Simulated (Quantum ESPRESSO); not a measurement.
# SiC(10-10), H on both faces: a series in the number of layers, part 2 of 11

What law, if any, do the results for SiC(10-10), H on both faces follow against the number of layers?

Quantum ESPRESSO 7.5; plane-wave DFT, PBE, GBRV ultrasoft pseudopotentials.

So far. Step 2 (Variable-cell relaxation of the reference):  The last row is no step: it is a fresh SCF in the final cell with a new plane-wave basis, -0 meV from the row before. The relaxed cell has a = 3.091, c = 5.073 Å (conventional setting).

### 3. SCF with pw.x of the reference

A bulk run at that cell gives the reference energy and levels.

ref.bulk.in reads:

```
&control
  prefix = 'ref.bulk'
  outdir = './out'
  pseudo_dir = './pseudo'
  calculation = 'scf'
  tprnfor = .true.
/
&system
  ibrav = 0
  nat = 8
  ntyp = 2
  ecutwfc = 40
  ecutrho = 200
  occupations = 'smearing'
  smearing = 'fd'
  degauss = 0.002
  nbnd = 20
/
&electrons
  conv_thr = 1e-09
  mixing_beta = 0.4
  electron_maxstep = 120
/
ATOMIC_SPECIES
  Si  28.0850  si_pbe_v1.uspp.F.UPF
  C   12.0110  c_pbe_v1.2.uspp.F.UPF
CELL_PARAMETERS angstrom
  3.09138715100000 0.00000000000000 0.00000000000000
  0.00000000000000 5.07286053700000 0.00000000200000
  0.00000000000000 0.00000000200000 5.35374539500000
ATOMIC_POSITIONS crystal
  Si  0.500000000000 0.499575550100 0.166671947200
  C   0.500000000000 0.875424450600 0.166680936900
  Si  0.000000000000 -0.000424450400 0.333328053700
  C   0.000000000000 0.375424450100 0.333319063200
  Si  0.000000000000 0.499575549600 0.666671946300
  C   0.000000000000 0.875424450000 0.666680936700
  Si  0.500000000000 -0.000424450000 0.833328053300
  C   0.500000000000 0.375424450000 0.833319062700
K_POINTS automatic
  7 5 4 0 0 0
```

Launch:

```sh
> OMP_NUM_THREADS=1 mpirun -n 4 pw.x -nk 4 -in ref.bulk.in > ref.bulk.out
```

Log:

```text
[banner, memory and clock lines left out]
Program PWSCF v.7.5 starts
[citation notice left out]

[...]
Message from routine setup:
[...]
bravais-lattice index     =            0
     lattice parameter (alat)  =       5.8419  a.u.
     unit-cell volume          =     566.5792 (a.u.)^3
     number of atoms/cell      =            8
     number of atomic types    =            2
     number of electrons       =        32.00
     number of Kohn-Sham states=           20
     kinetic-energy cutoff     =      40.0000  Ry
     charge density cutoff     =     200.0000  Ry
     scf convergence threshold =      1.0E-09
     mixing beta               =       0.4000
     number of iterations used =            8  plain     mixing
     Exchange-correlation= SLA  PW   PBE  PBE
                           (   1   4   3   4   0   0   0)

[...]
PseudoPot. # 1 for Si read from file:
     ./pseudo/si_pbe_v1.uspp.F.UPF
     Pseudo is Ultrasoft + core correction, Zval =  4.0
     Generated by new atomic code, or converted to UPF format
     Using radial grid of  899 points,  6 beta functions with:
                l(1) =   0
                l(2) =   0
                l(3) =   1
                l(4) =   1
                l(5) =   2
                l(6) =   2
     Q(r) pseudized with  8 coefficients,  rinner =    0.900   0.900   0.900
                                                       0.900   0.900

     PseudoPot. # 2 for C  read from file:
     ./pseudo/c_pbe_v1.2.uspp.F.UPF
     Pseudo is Ultrasoft + core correction, Zval =  4.0
     Generated by new atomic code, or converted to UPF format
     Using radial grid of  721 points,  4 beta functions with:
                l(1) =   0
                l(2) =   0
                l(3) =   1
                l(4) =   1
     Q(r) pseudized with  8 coefficients,  rinner =    1.100   1.100   1.100

     atomic species   valence    mass     pseudopotential
     Si                4.00    28.08500     Si( 1.00)
     C                 4.00    12.01100     C ( 1.00)

      2 Sym. Ops. (no inversion) found

[...]
number of k points=    44  Fermi-Dirac smearing, width (Ry)=  0.0020
[...]
Dense  grid:    27045 G-vectors     FFT dimensions: (  27,  45,  45)

     Smooth grid:    19409 G-vectors     FFT dimensions: (  24,  40,  45)

     Initial potential from superposition of free atoms

     starting charge      31.9972, renormalised to      32.0000
     Starting wfcs are   32 randomized atomic wfcs

     per-process dynamical memory:    33.8 Mb

     Self-consistent Calculation

     iteration #  1     ecut=    40.00 Ry     beta= 0.40
     Davidson diagonalization with overlap
     ethr =  1.00E-02,  avg # of iterations =  3.2

     total energy              =     -84.19615256 Ry
     estimated scf accuracy    <       1.70319392 Ry

     iteration #  2     ecut=    40.00 Ry     beta= 0.40
[...]
total energy              =     -84.45774137 Ry
     estimated scf accuracy    <       0.06268678 Ry

     iteration #  3     ecut=    40.00 Ry     beta= 0.40
[...]
total energy              =     -84.46559341 Ry
     estimated scf accuracy    <       0.01789180 Ry

     iteration #  4     ecut=    40.00 Ry     beta= 0.40
[...]
total energy              =     -84.46706271 Ry
     estimated scf accuracy    <       0.00287461 Ry

     iteration #  5     ecut=    40.00 Ry     beta= 0.40
[...]
total energy              =     -84.46669141 Ry
     estimated scf accuracy    <       0.00080072 Ry

     iteration #  6     ecut=    40.00 Ry     beta= 0.40
[...]
total energy              =     -84.46703424 Ry
     estimated scf accuracy    <       0.00065346 Ry

[...]
iteration # 10     ecut=    40.00 Ry     beta= 0.40
[...]
total energy              =     -84.46709531 Ry
     estimated scf accuracy    <       0.00000002 Ry

     iteration # 11     ecut=    40.00 Ry     beta= 0.40
[...]
total energy              =     -84.46709532 Ry
     estimated scf accuracy    <          3.4E-09 Ry

     iteration # 12     ecut=    40.00 Ry     beta= 0.40
[...]
total energy              =     -84.46709532 Ry
     estimated scf accuracy    <          1.4E-09 Ry

     iteration # 13     ecut=    40.00 Ry     beta= 0.40
[...]
End of self-consistent calculation

          k = 0.0000 0.0000 0.0000 (  2425 PWs)   bands (ev):

    -6.0180  -2.7430  -2.5042  -1.2856   0.8140   1.7023   3.1725   4.0483
     6.1319   6.1838   8.1134   8.1152   8.2322   9.3163   9.4244   9.4257
    12.1843  13.6427  14.1127  15.4882

          k = 0.0000-0.0000 0.1444 (  2420 PWs)   bands (ev):

    -5.7507  -3.7534  -2.2771  -1.0080   1.0576   1.8404   3.3288   4.4287
     6.3408   6.7469   7.1447   7.6869   8.3957   8.4614   9.1251   9.2646
    12.5168  14.0090  14.5474  15.7170

[...]
the Fermi energy is    11.2170 ev

!    total energy              =     -84.46709532 Ry
     estimated scf accuracy    <          8.2E-11 Ry
     smearing contrib. (-TS)   =      -0.00000000 Ry
     internal energy E=F+TS    =     -84.46709532 Ry

     The total energy is F=E-TS. E is the sum of the following terms:
     one-electron contribution =      21.62955603 Ry
     hartree contribution      =       9.51611398 Ry
     xc contribution           =     -32.40623236 Ry
     ewald contribution        =     -83.20653297 Ry

     convergence has been achieved in  13 iterations

     Forces acting on atoms (cartesian axes, Ry/au):

     atom    1 type  1   force =     0.00000000    0.00000652    0.00001392
     atom    2 type  2   force =     0.00000000   -0.00001947    0.00001191
     atom    3 type  1   force =     0.00000000    0.00002226    0.00002497
     atom    4 type  2   force =     0.00000000   -0.00000619   -0.00001557
     atom    5 type  1   force =     0.00000000    0.00000740   -0.00002526
     atom    6 type  2   force =     0.00000000   -0.00002405    0.00001549
     atom    7 type  1   force =     0.00000000    0.00002130   -0.00001361
     atom    8 type  2   force =     0.00000000   -0.00000776   -0.00001185

     Total force =     0.000067     Total SCF correction =     0.000001

[...]
```

The job ended after 15 s (4 MPI ranks of Arm Neoverse V1, shared host; peak memory 0.34 GiB; 61 s of CPU time).

Numbers from this step:

```
free energy                          : -1149.2334 eV
Fermi energy                         : 11.22 eV
valence top, on the run's zero       : 9.426 eV
conduction bottom, on the run's zero : 11.82 eV
gap by band count                    : 2.392 eV
```

[end of part 2 of 11]

[Logs are printed without paths, hosts, clocks, repeated set-up lines and the standing remarks that a program may print on its own settings, such as how far it seeks lower states.]

[Hosts, paths, dates, database ids (printed as entryN), source tags and the programs' standing remarks are cut or masked in the printed files.]

[Maps of the electrostatic potential energy from the unnamed code leave out the sawtooth potential of an applied field or a dipole correction, so their vacuum need not be flat; planar profiles and work functions include it.]
